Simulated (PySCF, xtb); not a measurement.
Al(F)2(NMe2) (C2H6AlF2N), SMILES C[N](C)[Al]([F])[F]. The values are those of a single conformer.

Harmonic wavenumbers (cm⁻¹) from GFN2-xTB in xtb at its own minimum, in rising order: 76, 104, 158, 178, 241, 257, 265, 280, 333, 559, 777, 860, 999, 1046, 1093, 1117, 1186, 1262, 1407, 1414, 1467, 1472, 1491, 1498, 2909, 2910, 2932, 2937, 3008, 3008.

Question: What does B3LYP-D3(BJ)/def2-SVP (PySCF) give at its own minimum? (Estimate from the structure and the level; the computed values follow.)

Answer: 80, 108, 169, 222, 243, 248, 294, 319, 353, 602, 841, 958, 1032, 1089, 1114, 1169, 1224, 1321, 1435, 1456, 1461, 1463, 1481, 1503, 2964, 2970, 3013, 3020, 3107, 3107. Paired by order, the mean absolute difference is 40 cm⁻¹ and the zero-point energies are 53.2 and 54.8 kcal/mol.
